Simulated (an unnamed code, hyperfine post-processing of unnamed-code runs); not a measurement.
# YMnF5: working out a paramagnetic 89Y shift

A spin-polarised calculation (DFT, PBEsol+U, plane-wave PAW, default files (PAW set soft_2), collinear spin, scalar-relativistic; the unnamed code) with all Mn moments parallel (S = 2.5 each) puts a spin density ρ↑ − ρ↓ of 0.1065 e/Å³, counted along the moments, at one Y nucleus (6 Mn through links of 121° (4) and 180° (2)). Take g = 2, spin-only moments and Θ = 0 K (a pure Curie law); γ/2π of 89Y is -2.0949 MHz/T.

**Task.** Find the contact field, the hyperfine constant and the contact shift at 330 K and 250 K, supposing that the crystal is a paramagnet with these local moments at both.

1. A spin density ρ_s carries a moment density μB ρ_s, and the contact field is B_c = (2μ₀/3) μB ρ_s. For 1 e/Å³ that is 7.769 T, so B_c = 0.8274 T.

2. With H = A S·I summed over the ions, A = γB_c/(2πS) = -2.0949 × 0.8274 / 2.5 = -0.693 MHz.

3. In a field B0 the paramagnet reaches only a fraction of saturation, M/M_sat = g μB (S + 1) B0 / [3 k_B (T − Θ)]. At 330 K this is 4.7495e-03 per tesla, or 4.46 % at 9.4 T.

4. The shift is that fraction of B_c over B0, so B0 drops out: δ = 0.8274 × 4.7495e-03 × 10⁶ = 3930 ppm at 330 K.

5. At 250 K it scales by (330 − Θ)/(250 − Θ) = 1.320, to 5190 ppm.

6. The sign says that the spin at the nucleus is parallel to the Mn moments, as where half-filled orbitals delocalise onto the site. Over this level and the 2 others of the session's ladder with the same moment and an open gap (any hybrids aside), the field runs from 0.828 to 1.20 T. Orbital and pseudocontact parts are not included.

Measured cost of this study's runs, whether or not they are used above (unnamed code, YMnF5, 14 atoms, cutoff 420 eV), all on 4 threads of Arm Neoverse V2, shared host:

| run | level | k-mesh | runs | wall time |
| --- | --- | --- | --- | --- |
| relaxation of atoms and fields at the nuclei | PBEsol+U, spin-polarised | 3×4×4 | 1 | 27 s |
| SCF and fields at the nuclei | PBEsol+U, spin-polarised | 4×5×5 | 3 | 14 to 30 s each |
| SCF and fields at the nuclei | PBEsol, spin-polarised | 4×5×5 | 1 | 27 s |
| SCF and fields at the nuclei | PBE0, spin-polarised | 3×3×3 | 1 | 1.8 min |
| SCF and fields at the nuclei (altered settings) | PBEsol+U, spin-polarised | 4×5×5 | 1 | 29 s |
| SCF and fields at the nuclei (altered settings) | PBEsol+U, spin-polarised | 3×3×3 | 1 | 33 s |

[Hosts, paths, dates, database ids (printed as entryN), source tags and the programs' standing remarks are cut or masked in the printed files.]
